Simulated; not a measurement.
**bcc Fe(110) / bcc Mo(110) interface: transmission and 2AR**

Wanted: 2AR for the bcc Fe(110) / bcc Mo(110) interface, at several levels.

Method: plane-wave DFT, PBE, PAW files, collinear spin; ballistic transport by layer matching (Landauer), zero bias; PAW set soft_1, in the first sound run; inputs show where later runs differ.

## (1) The structure

The cell holds 20 atoms: 10 Fe and 10 Mo. Cell: a = 2.604 Å, b = 2.604 Å, c = 42.799 Å, α = 90.0°, β = 90.0°, γ = 109.5°. It derives from Fe and Mo. Regions: Fe, 10 atoms (10 Fe); Mo, 10 atoms (10 Mo). The structure's axis is c.

## (2) Transmission: PBE

Both metals share one in-plane lattice, the mean of the two, each at its own atomic volume. The two leads are named in the middle of each metal, so that only one of the cell's two interfaces is crossed. The mesh across the current, 50×50, is finer than the density's, because channels open and close sharply across the zone. Energies from -0.27 to 0.27 eV in steps of 0.036 eV cover the slope of the Fermi function at 300 K, so the program can form a conductance.

The input, input.yaml:

```yaml
crystal:
  lattice:
    - [1.503375, -2.1260933143, 0.0]
    - [1.503375, 2.1260933143, 0.0]
    - [0.0, 0.0, 42.7994184858]
  atoms:
    - { symbol: Fe, position: [0.0, 0.0, 0.0233648034], spin: 3.0 }
    - { symbol: Fe, position: [0.5, 0.5, 0.0664083783], spin: 3.0 }
    - { symbol: Fe, position: [0.0, 0.0, 0.1094519531], spin: 3.0 }
    - { symbol: Fe, position: [0.5, 0.5, 0.1524955279], spin: 3.0 }
    - { symbol: Fe, position: [0.0, 0.0, 0.1955391027], spin: 3.0 }
    - { symbol: Fe, position: [0.5, 0.5, 0.2385826776], spin: 3.0 }
    - { symbol: Fe, position: [0.0, 0.0, 0.2816262524], spin: 3.0 }
    - { symbol: Fe, position: [0.5, 0.5, 0.3246698272], spin: 3.0 }
    - { symbol: Fe, position: [0.0, 0.0, 0.3677134021], spin: 3.0 }
    - { symbol: Fe, position: [0.5, 0.5, 0.4107569769], spin: 3.0 }
    - { symbol: Mo, position: [0.0, 0.0, 0.4607569769] }
    - { symbol: Mo, position: [0.5, 0.5, 0.5177134021] }
    - { symbol: Mo, position: [0.0, 0.0, 0.5746698272] }
    - { symbol: Mo, position: [0.5, 0.5, 0.6316262524] }
    - { symbol: Mo, position: [0.0, 0.0, 0.6885826776] }
    - { symbol: Mo, position: [0.5, 0.5, 0.7455391027] }
    - { symbol: Mo, position: [0.0, 0.0, 0.8024955279] }
    - { symbol: Mo, position: [0.5, 0.5, 0.8594519531] }
    - { symbol: Mo, position: [0.0, 0.0, 0.9164083783] }
    - { symbol: Mo, position: [0.5, 0.5, 0.9733648034] }
magnetization:
  spin_polarized: true
kpoints:
  mp_grid: { grid: [15, 15, 1] }
hamiltonian:
  xc: pbe
  pseudopotentials: { kind: paw, paw: { folder: soft_1 } }
scf:
  occupations: { method: fermi_dirac, width: 0.1 }
output:
  transmission:
    leads: [[4, 5], [14, 15]]
    kmesh: [50, 50]
    e_range: [-0.27, 0.27]
    de: 0.036
  write_potential: true
  write_density: true
  volumetric_format: npy
  elf: true
```

The run is started by

```console
$ dft run input.yaml --threads 4 --pin off --max-ram 15360MiB --backend cpu --events-out ev --progress --plain --runs-dir out
```

Numbers of over 12 decimals in the logs are rounded to 6 here.

Log:

```text
Engine: dft, aarch64-unknown-linux-gnu
Pseudopotentials: kind: paw
Pseudopotential: Fe, paw, valence charge 16, recommended cutoff 420 eV (normal), soft_1/Fe.paw
Pseudopotential: Mo, paw, valence charge 14, recommended cutoff 420 eV (normal), soft_1/Mo.paw
Functional definition: PBE
  parameter kappa = 0.804
  parameter beta = 0.066725
  exchange = pbe_x(kappa = kappa, mu = beta*pi^2/3)
  correlation = pbe_c(beta = beta)
Crystal: 20 atoms, lattice volume = 273.601 Å³
Basis set: ecut = 420 eV, 5305 PW (Γ)
Bands: 198, of which v1, the nominal top of the filled ones, is band 150 counted from 1 (149 counted from 0)
Symmetry: 8 space group operations
Space group: Cmme (ITA 67), of the structure as read, at distance tolerance 6.5e-5 Å
Magnetic group: BNS 67.501 (UNI 599), of the structure as read, at distance tolerance 6.5e-5 Å
k-points: 64 of 225
Non-local potential: Fe, projectors of the file, l = 0: 3, l = 1: 2, l = 2: 3, l = 3: 1
Non-local potential: Mo, projectors of the file, l = 0: 3, l = 1: 2, l = 2: 2, l = 3: 1
PAW form: soft (Blöchl's): semilocal exchange-correlation on the pseudo side does not see the compensation charge
PAW one-centre angular grid: Fe, 590 points (default); XC on 64 Gauss nodes
PAW one-centre angular grid: Mo, 590 points (default); XC on 64 Gauss nodes
Initial density: superposition of atomic densities (chi_scale 0.1, normalization cell)
Starting moments: Σ|m| = 30 μB on 10 of 20 sites
Initial wavefunctions: pseudopotential atomic-orbital guess
Functional: x = pbe(κ = 0.804, μ = 0.219515), c = pbe(β = 0.066725)
SCF iter   1: F=—  HF=-94365.818859 eV  |F-HF|=—  |Δ(HF+E_count)|=         —  Δρ=6.75e-2 (↑6.75e-2 ↓5.08e-2)  dr2=8.17e1  dr2_m=3.00e0  M=22.470 μB ∫|m|=23.255 μB  β_m=0.30  ethr=3.10e-3  ⟨swp⟩=4.7  Hψ=75748  notcnv=0  defer=111
Mixer restart at iter 1: flushing history
preconditioner: auto → Kerker (q_TF=auto, 2.771 Å⁻¹)  [metal: Δε(μ)=0.003 eV  Ē_g=5.444 eV  σ=0.100 eV  W_gap=0.01  n_scr=96 (ndim 8)  ℏωp=26.6 eV  f_vac=0.000  D(μ)=13.74/eV (n_scr^D=142)]
spin=Collinear: Kerker preconditioning applied to the charge; magnetization (m = ρ↑ − ρ↓) channel mixes plain (no charge-response kernel on spin).
SCF iter   2: F=—  HF=-94361.011887 eV  |F-HF|=—  |Δ(HF+E_count)|=    4.81e0  Δρ=3.86e-2 (↑3.54e-2 ↓3.86e-2)  dr2=1.62e2  dr2_m=7.71e-1  M=23.200 μB ∫|m|=24.178 μB  β_m=0.50  ethr=3.10e-3  ⟨swp⟩=2.9  Hψ=43729  notcnv=0  defer=1360
SCF iter   3: F=—  HF=-94361.942818 eV  |F-HF|=—  |Δ(HF+E_count)|=   9.31e-1  Δρ=2.42e-2 (↑1.96e-2 ↓2.42e-2)  dr2=1.59e2  dr2_m=1.75e-1  M=23.207 μB ∫|m|=24.412 μB  β_m=0.75  ethr=3.10e-3  ⟨swp⟩=2.0  Hψ=36573  notcnv=0  defer=1360
SCF iter   4: F=—  HF=-94365.692482 eV  |F-HF|=—  |Δ(HF+E_count)|=    3.75e0  Δρ=4.69e-2 (↑4.69e-2 ↓1.66e-2)  dr2=1.57e2  dr2_m=6.14e-1  M=23.346 μB ∫|m|=25.083 μB  β_m=0.56  ethr=3.10e-3  ⟨swp⟩=2.4  Hψ=42614  notcnv=0  defer=1202
SCF iter   5: F=—  HF=-94363.227770 eV  |F-HF|=—  |Δ(HF+E_count)|=    2.46e0  Δρ=8.14e-3 (↑3.40e-3 ↓8.14e-3)  dr2=1.38e0  dr2_m=4.04e-2  M=22.483 μB ∫|m|=24.263 μB  β_m=0.56  ethr=3.10e-3  ⟨swp⟩=2.8  Hψ=41730  notcnv=0  defer=1171
SCF iter   6: F=—  HF=-94363.427438 eV  |F-HF|=—  |Δ(HF+E_count)|=   2.00e-1  Δρ=2.95e-3 (↑2.91e-3 ↓2.95e-3)  dr2=3.52e-1  dr2_m=1.99e-2  M=22.672 μB ∫|m|=24.434 μB  β_m=0.72  ethr=4.59e-4  ⟨swp⟩=2.4  Hψ=32739  notcnv=0  defer=1079
SCF iter   7: F=—  HF=-94363.435663 eV  |F-HF|=—  |Δ(HF+E_count)|=   8.22e-3  Δρ=3.12e-3 (↑3.12e-3 ↓1.24e-3)  dr2=6.30e-2  dr2_m=3.21e-3  M=22.679 μB ∫|m|=24.476 μB  β_m=0.53  ethr=1.17e-4  ⟨swp⟩=1.9  Hψ=29150  notcnv=0  defer=1069
SCF iter   8: F=—  HF=-94363.429401 eV  |F-HF|=—  |Δ(HF+E_count)|=   6.26e-3  Δρ=4.34e-4 (↑4.34e-4 ↓3.24e-4)  dr2=5.52e-3  dr2_m=1.06e-4  M=22.678 μB ∫|m|=24.481 μB  β_m=0.67  ethr=2.10e-5  ⟨swp⟩=2.0  Hψ=36241  notcnv=0  defer=1068
SCF iter   9: F=—  HF=-94363.429660 eV  |F-HF|=—  |Δ(HF+E_count)|=   2.60e-4  Δρ=3.54e-4 (↑3.54e-4 ↓2.01e-4)  dr2=4.02e-3  dr2_m=1.05e-4  M=22.682 μB ∫|m|=24.489 μB  β_m=0.66  ethr=1.84e-6  ⟨swp⟩=1.0  Hψ=25404  notcnv=0  defer=1068
SCF iter  10: F=—  HF=-94363.429652 eV  |F-HF|=—  |Δ(HF+E_count)|=   7.91e-6  Δρ=2.23e-4 (↑2.23e-4 ↓9.42e-5)  dr2=1.97e-3  dr2_m=4.23e-5  M=22.683 μB ∫|m|=24.494 μB  β_m=0.79  ethr=1.34e-6  ⟨swp⟩=1.0  Hψ=25344  notcnv=0  defer=1068
SCF iter  11: F=—  HF=-94363.429646 eV  |F-HF|=—  |Δ(HF+E_count)|=   6.17e-6  Δρ=1.44e-4 (↑1.44e-4 ↓8.11e-5)  dr2=1.92e-4  dr2_m=2.98e-6  M=22.683 μB ∫|m|=24.498 μB  β_m=0.60  ethr=6.56e-7  ⟨swp⟩=1.0  Hψ=25344  notcnv=0  defer=1068
SCF iter  12: F=—  HF=-94363.429635 eV  |F-HF|=—  |Δ(HF+E_count)|=   1.15e-5  Δρ=3.93e-5 (↑3.93e-5 ↓2.47e-5)  dr2=3.67e-5  dr2_m=5.30e-7  M=22.683 μB ∫|m|=24.497 μB  β_m=0.54  ethr=6.39e-8  ⟨swp⟩=2.0  Hψ=32811  notcnv=0  defer=1068
SCF iter  13: F=—  HF=-94363.429635 eV  |F-HF|=—  |Δ(HF+E_count)|=   9.43e-8  Δρ=2.06e-5 (↑1.24e-5 ↓2.06e-5)  dr2=2.14e-5  dr2_m=2.34e-7  M=22.682 μB ∫|m|=24.497 μB  β_m=0.60  ethr=1.22e-8  ⟨swp⟩=2.0  Hψ=30865  notcnv=0  defer=1068
SCF iter  14: F=—  HF=-94363.429635 eV  |F-HF|=—  |Δ(HF+E_count)|=   1.66e-7  Δρ=1.18e-5 (↑1.10e-5 ↓1.18e-5)  dr2=4.35e-6  dr2_m=1.10e-7  M=22.683 μB ∫|m|=24.497 μB  β_m=0.80  ethr=7.13e-9  ⟨swp⟩=1.0  Hψ=25344  notcnv=0  defer=1068
SCF iter  15: F=—  HF=-94363.429635 eV  |F-HF|=—  |Δ(HF+E_count)|=   1.26e-8  Δρ=3.94e-6 (↑3.94e-6 ↓2.86e-6)  dr2=5.14e-7  dr2_m=4.34e-9  M=22.683 μB ∫|m|=24.497 μB  β_m=0.76  ethr=1.45e-9  ⟨swp⟩=1.1  Hψ=25392  notcnv=0  defer=1068
SCF iter  16: F=—  HF=-94363.429635 eV  |F-HF|=—  |Δ(HF+E_count)|=   3.80e-9  Δρ=6.72e-6 (↑6.72e-6 ↓4.58e-6)  dr2=9.87e-7  dr2_m=4.14e-9  M=22.682 μB ∫|m|=24.497 μB  β_m=0.54  ethr=1.71e-10  ⟨swp⟩=2.1  Hψ=42345  notcnv=0  defer=1068
SCF iter  17: F=—  HF=-94363.429635 eV  |F-HF|=—  |Δ(HF+E_count)|=   8.85e-9  Δρ=2.09e-6 (↑2.09e-6 ↓7.53e-7)  dr2=5.93e-7  dr2_m=1.56e-9  M=22.682 μB ∫|m|=24.497 μB  β_m=0.45  ethr=1.71e-10  ⟨swp⟩=2.0  Hψ=37801  notcnv=0  defer=1068
SCF iter  18: F=-94363.429635 eV  HF=-94363.429635 eV  |F-HF|=6.14e-8  |Δ(HF+E_count)|=   3.23e-9  Δρ=8.24e-7 (↑8.24e-7 ↓7.83e-7)  dr2=6.23e-8  dr2_m=6.95e-11  M=22.683 μB ∫|m|=24.497 μB  ethr=3.33e-11  ⟨swp⟩=7.3  Hψ=73419  notcnv=0
SCF 1 converged in 18 iterations: F = -94363.429635 eV  dr2 = 6.23e-8
  greatest PAW one-centre occupation: 1.001 electrons in one spin orbital (limit 2), on the Fe atom at site 7 (counted from 0), in its partial waves of l = 1
transmission: 4557 of 45570 steps passed
transmission: 9114 of 45570 steps passed
[...]
transmission: 45570 of 45570 steps passed
SCF converged after 18 iterations
Magnetization: 22.6825 μB (161.3413 up, 138.6587 down)
Absolute magnetization: 24.5019 μB (∫|ρ↑−ρ↓|, with the PAW one-centre terms)
Spin contamination: 1.0193 ħ² per cell (⟨S²⟩ above its minimum at these occupations)
Per-site moments (μB) at R_I (Å): [(2.241925, 0.980847), (2.382666, 0.980847), (2.361126, 0.980847), (2.326384, 0.980847), (2.334915, 0.980847), (2.334915, 0.980847), (2.326384, 0.980847), (2.361126, 0.980847), (2.382666, 0.980847), (2.241925, 0.980847), (-0.085761, 1.074118), (-0.00809939, 1.074118), (-0.00770398, 1.074118), (1.1108099554902124e-5, 1.074118), (-0.00141996, 1.074118), (-0.00141996, 1.074118), (1.1108099552905864e-5, 1.074118), (-0.00770398, 1.074118), (-0.00809939, 1.074118), (-0.085761, 1.074118)]
Free energy (F): -94363.429635 eV
Harris-Foulkes:  -94363.429635 eV  (|F-HF|=6.14e-8)
Internal energy: -94362.910046 eV  (E = F + TS)
E sigma→0 (E₀):  -94363.169840 eV
Entropy (-TS):   -0.519589 eV (-25.979 meV/atom)
Fermi energy:    19.674393 eV
--- Per-component energies (eV) ---
  E_band       = -2686.227106
  E_kinetic    = 7531.829237
  E_local      = -125420.582292  (includes V_loc(G=0)·N_el)
  E_nonlocal   = 4383.104799
  E_hartree    = 59647.085865
  E_xc         = -2869.530782
  E_vxc        = -3619.485511  (∫ρ·V_xc dr)
  E_paw        = -45941.153373  (= ΣΔE_a)
  E_vpaw       = -4855.331161  (= ΣTr[D̂ρ^β])
  E_aug_tail   = -0.009233  (compensation charges beyond the density's cutoff)
  E_ewald      = 8306.345734
  E_smearing   = -0.519589  (= −TS)
  E_closure    = 0.000000  (closes the sum)
  Σ components = -94363.429635   (vs F -94363.429635, Δ=0.00e0)
--- Band table (eV; the first three rows and the last of 128) ---
  k-point 0 ↑: bands = [... 146 lower, 18.3503, 18.3896, 18.3919, 18.4036, 18.4202, 18.4309, 18.4627, 18.4703, ... 44 higher]
  k-point 1 ↑: bands = [... 146 lower, 18.3562, 18.3632, 18.3857, 18.3912, 18.4175, 18.4757, 18.5099, 18.5183, ... 44 higher]
  k-point 2 ↑: bands = [... 146 lower, 18.2235, 18.3045, 18.3113, 18.3830, 18.4220, 18.4257, 18.5232, 18.5334, ... 44 higher]
  k-point 63 ↓: bands = [... 146 lower, 21.2356, 21.2706, 21.3249, 21.4405, 21.4724, 21.5194, 21.5731, 21.6426, ... 44 higher]
--- Transmission ---
  basis      : 55 plane waves across, 35 finite elements along
  points     : 651, standing for a mesh of 50 x 50
  filling    : by the input's occupations and mesh, since the crystals that have channels conduct as metals do. If one of these is a semiconductor, that mesh has misplaced its level
  energies   : 16 from -0.270000 to 0.270000 eV about the Fermi level, 0.036000 eV apart; the leads are filled to 0.000000 eV, and channels, transmission and decay are at 0.018000 eV
  crystal 0  : Fe1, at the sites [4, 5], period 1.8422 Å, over 18.42 Å; its Hamiltonian steps by up to 1.5 meV
    offset         : up to 0.0000 Å between an atom of the period and one for which it stands
    filled         : 26.7 meV over the level at which it is neutral
    channels       : 1.264800e0 up, 7.216000e-1 down
    conductance    : 1.2196e15 S/m² at 300 K; may be off by some 0.0 % by where its bands' edges are placed, 1.5 % from the k-mesh, 4.0 % from the distance to neutral
    slowest decay  : 0.0096 /Å at (0.4400, 0.0400)
  crystal 1  : Mo1, at the sites [14, 15], period 2.4377 Å, over 24.38 Å; its Hamiltonian steps by up to 1.1 meV
    offset         : up to 0.0000 Å between an atom of the period and one for which it stands
    filled         : 24.5 meV under the level at which it is neutral
    channels       : 1.009200e0 up, 1.008800e0 down
    conductance    : 1.2166e15 S/m² at 300 K; may be off by some 0.0 % by where its bands' edges are placed, 2.6 % from the k-mesh, 0.5 % from the distance to neutral
    slowest decay  : 0.0249 /Å at (0.3800, 0.2800)
  junction   : crystal 0 to crystal 1, 9.99 to 28.95 Å
    transmission   : 4.341461e-1 up, 3.276574e-1 down
    conductance    : 4.6830e14 S/m² at 300 K (4.7250e14 on every other point, 4.6854e14 on every other energy)
    error estimate : 0.1 % from the energy spacing and 0.2 % from band edges of the leads and from resonances (wavevectors taken as independent; lower de), 2.6 % from the k-mesh, 0.5 % from the steps of its leads' Hamiltonians or their offsets (lay more layers), 2.1 % from the distance to neutral
    resistance     : 1.3009e-3 Ω µm² beyond half of each lead's own
```

Run time: 17 min. Hardware: 4 threads of Arm Neoverse V2, shared host; peak memory 4.6 GiB.

Reading the cycles: dr2 is the Hartree energy of the density residual (eV), the measure of convergence; HF is the Harris–Foulkes estimate of the energy, which meets the free energy F at convergence.

Numbers from this step:

| Quantity | Value |
| --- | --- |
| free energy | -94363.4296 eV |
| energy at zero smearing | -94363.1698 eV |
| Fermi energy | 19.67 eV |
| magnetization | 22.68 μB |
| absolute magnetization | 24.50 μB |
| cell area | 6.393 Å² |
| step of the lead's potential | 1.5 meV |
| ballistic conductance of the lead | 1.22e15 S/m² |
| estimated errors of the lead's conductance | 0, 1.5, 4 % (band edges, k-mesh, distance from neutral) |
| lead conductance per cell | 1.006 G₀ |
| step of the upper lead's potential | 1.1 meV |
| ballistic conductance of the upper lead | 1.22e15 S/m² |
| conductance of the junction | 4.68e14 S/m² |
| junction conductance per cell | 0.3864 G₀ |
| estimated errors of the junction's conductance | 0.1, 0.2, 2.6, 0.5, 2.1 % (energy step, band edges, k-mesh, leads' steps, distance from neutral) |
| area resistance that the stack adds (contact term taken off, spin by spin) | 1.301 fΩ m² |

Per spin. Transmission, zone mean against energy, zero at the Fermi level:

```tsv
energy (eV)	T up	T down
-0.270	0.474	0.447
-0.234	0.468	0.437
-0.198	0.457	0.426
-0.162	0.443	0.410
-0.126	0.437	0.400
-0.090	0.440	0.390
-0.054	0.440	0.370
-0.018	0.434	0.349
0.018	0.434	0.328
0.054	0.438	0.304
0.090	0.434	0.295
0.126	0.420	0.299
0.162	0.417	0.295
0.198	0.424	0.296
0.234	0.422	0.314
0.270	0.429	0.313
```

Per spin. Table of open channels, zone mean by energy, zero at the Fermi level:

```tsv
energy (eV)	lead up	upper lead up	lead down	upper lead down
-0.270	1.53	1.01	1.11	1.01
-0.234	1.49	1.00	1.10	1.00
-0.198	1.47	0.99	1.05	0.991
-0.162	1.42	0.986	1.01	0.986
-0.126	1.37	1.000	0.976	0.998
-0.090	1.35	1.00	0.925	1.00
-0.054	1.33	1.00	0.858	0.999
-0.018	1.29	1.00	0.771	1.00
0.018	1.26	1.01	0.722	1.01
0.054	1.18	1.01	0.666	1.02
0.090	1.08	1.03	0.642	1.03
0.126	1.01	1.03	0.618	1.03
0.162	0.998	1.02	0.607	1.02
0.198	1.01	1.04	0.609	1.04
0.234	0.994	1.05	0.650	1.05
0.270	0.997	1.06	0.656	1.07
```

Transmission over k1 and k2. At -0.0180 eV from the Fermi level (the log's summary may quote the solved energy on the other side of it), spin up.

Ten even steps from '0' (0.00) to '9' (1.71), each cell a mean:
```
576431000000278697300001102344
469742100000045572000000000134
346443321000004555300000000012
122333553200000122101000000000
001245764430000000000100000001
000034443444332111222100000000
000002443685444555555511000000
000000244874233444455520000000
310000015432212233445510024024
865100005432111212345510045468
954630003442113431234510025738
986651003543213321234520003639
662351003544321111223440000035
120020004554443222245541000000
000001013555544433378744200000
000000101455444444466134430000
000000000011000001134446552000
110000001000000000003446643210
100000000001454200000245334333
321000000000256650000001334774
443200000001356354000000134796
544320100000589996200000023456
```
Columns: k1 (b1) from -0.5 to 0.48; rows upwards: k2 (b2) from -0.5 to 0.48.

Open channels over k1 and k2. At -0.0180 eV from the Fermi level (the log's summary may quote the solved energy on the other side of it), spin up.

Ten even steps from '0' (0.00) to '9' (2.00), each cell a mean:
```
576544479999998699998888745545
469987667855586684320000002544
558999999875665666410000000144
546999999996454454444200000016
754999999999754454454541000029
985999999999964544544544200029
999699999999996454454544520029
994768999999999544544544541059
993744799999999954454544545079
997744457999999985544544545589
955744444579999999854544544938
997744444444799999998654544949
993554444444458999999987544789
993044444444445899999999854579
980014444444444699999999998589
970002444444444479999999999789
970000244444444447999999999757
670000014444444444699999999744
441000000124554444469999999954
444200000000368886665888899974
444432333347787368779964556896
644445899999999999999998545556
```
Columns: k1 (b1) from -0.5 to 0.48; rows upwards: k2 (b2) from -0.5 to 0.48.

Transmission over k1 and k2. At -0.0180 eV from the Fermi level (the log's summary may quote the solved energy on the other side of it), spin down.

Values, 12 rows by 16 columns, each cell a mean:
```
0.99 0.99 0.99 0.83 0.00 0.00 0.00 0.44 0.78 0.24 0.00 0.00 0.51 0.97 0.97 0.98
0.98 0.99 1.00 0.88 0.38 0.03 0.00 0.00 0.00 0.00 0.09 0.39 0.42 0.66 0.94 0.97
0.63 0.63 0.81 0.92 0.63 0.41 0.00 0.00 0.00 0.00 0.47 0.34 0.20 0.33 0.56 0.63
0.00 0.00 0.29 0.69 0.11 0.47 0.12 0.01 0.01 0.14 0.64 0.31 0.29 0.64 0.09 0.00
0.00 0.00 0.00 0.02 0.13 0.52 0.20 0.07 0.11 0.39 0.29 0.36 0.22 0.05 0.00 0.05
0.95 0.11 0.00 0.00 0.00 0.02 0.08 0.34 0.58 0.37 0.09 0.00 0.00 0.00 0.00 0.98
0.86 0.17 0.00 0.00 0.00 0.13 0.36 0.62 0.27 0.20 0.03 0.00 0.00 0.00 0.00 0.44
0.00 0.00 0.08 0.34 0.47 0.46 0.27 0.16 0.03 0.09 0.74 0.29 0.18 0.02 0.00 0.00
0.00 0.02 0.55 0.41 0.03 0.62 0.16 0.00 0.00 0.00 0.38 0.02 0.58 0.65 0.03 0.00
0.86 0.82 0.36 0.20 0.47 0.55 0.03 0.00 0.00 0.00 0.13 0.75 0.91 0.94 0.87 0.87
0.98 0.96 0.90 0.54 0.28 0.09 0.00 0.00 0.00 0.00 0.00 0.11 0.60 0.99 1.00 0.99
0.99 0.98 0.97 0.82 0.00 0.00 0.05 0.99 0.94 0.12 0.00 0.00 0.52 0.98 0.99 0.99
```
Columns: k1 (b1) from -0.5 to 0.48; rows upwards: k2 (b2) from -0.5 to 0.48.

Spin density in the ca plane at fractional y = 0.000, with atoms of Fe and Mo within 0.2 Å of it.

Values in e/Å³, 5 rows by 16 columns, each cell a mean:
```
0.1 1.8 0.1 0.0 0.5 1.6 0.0 0.0 0.0 0.0 0.0 0.0 0.0 0.0 0.0 0.0
0.0 0.1 0.0 0.0 0.0 0.1 0.0 0.0 0.0 0.0 0.0 0.0 0.0 0.0 0.0 0.0
0.0 0.0 0.0 0.0 0.0 0.0 0.0 0.0 0.0 0.0 0.0 0.0 0.0 0.0 0.0 0.0
0.0 0.4 0.0 0.0 0.1 0.4 0.0 0.0 0.0 0.0 0.0 0.0 0.0 0.0 0.0 0.0
0.1 2.8 0.2 0.0 0.7 2.5 0.0 0.0 0.0 0.0 0.0 0.0 0.0 0.0 0.0 0.0
```
Columns run along c (16.0 Å, from fractional 0.25 to 0.62 of the cell), rows up along a (2.6 Å). Atoms in or near the plane, at fractional coordinates: Fe at (0.28, 0.00), Fe at (0.37, 0.00), Mo at (0.46, 0.00), Mo at (0.57, 0.00).

Electrostatic potential energy in the ca plane at fractional y = 0.000, with atoms of Fe and Mo within 0.2 Å of it. With pseudopotentials it is smooth inside the atoms' cores, unlike the true potential.

Ten even steps from '0' (-49 eV) to '9' (21 eV), each cell a mean:
```
98521279999952126999998300158999999951003799
99743589999974358999999632379999999974225899
99987899999998789999999876799999999997668999
99999999999999999999999998999999999999889999
99998999999999899999999987899999999998789999
99865799999986569999999743589999999985347999
99522379999963237999998410169999999962004899
98411269999941125999997300048999999850002799
```
Columns run along c (16.0 Å, from fractional 0.25 to 0.62 of the cell; values clipped at the 3rd and 97th percentile), rows up along a (2.6 Å). Atoms in or near the plane, at fractional coordinates: Fe at (0.28, 0.00), Fe at (0.37, 0.00), Mo at (0.46, 0.00), Mo at (0.57, 0.00).

Valence density in the ca plane at fractional y = 0.000, with atoms of Fe and Mo within 0.2 Å of it. It is the smooth field of the valence electrons, not physical close to the nuclei.

Ten steps, logarithmic in the rise over the least value, from '0' (0 e/Å³) to '9' (27 e/Å³), each cell a mean:
```
01589720000048973000001466631000000036665200
00256410000025641000000355420000000024553100
00012100000001210000000123200001100002321000
00000000000000000000000011100001100001110000
00001000000000100000000012100001100001211000
00134200000013431000000244310000000013442000
01478620000037862000001466530000000035664100
01599730000158983000001567641000000136765200
```
Columns run along c (16.0 Å, from fractional 0.25 to 0.62 of the cell), rows up along a (2.6 Å). Atoms in or near the plane, at fractional coordinates: Fe at (0.28, 0.00), Fe at (0.37, 0.00), Mo at (0.46, 0.00), Mo at (0.57, 0.00).

The larger of the two leads' potential steps is 1.5 meV from period to period, small in itself. The program estimates the junction's conductance to 2.6 % from the k-mesh, 2.1 % from the leads' distance from neutral and 0.5 % from their steps.

(Part 1 of 3 ends here.)

[Logs are printed without paths, hosts, clocks, repeated set-up lines and the standing remarks that a program may print on its own settings, such as how far it seeks lower states.]

[Hosts, paths, dates, database ids (printed as entryN), source tags and the programs' standing remarks are cut or masked in the printed files.]
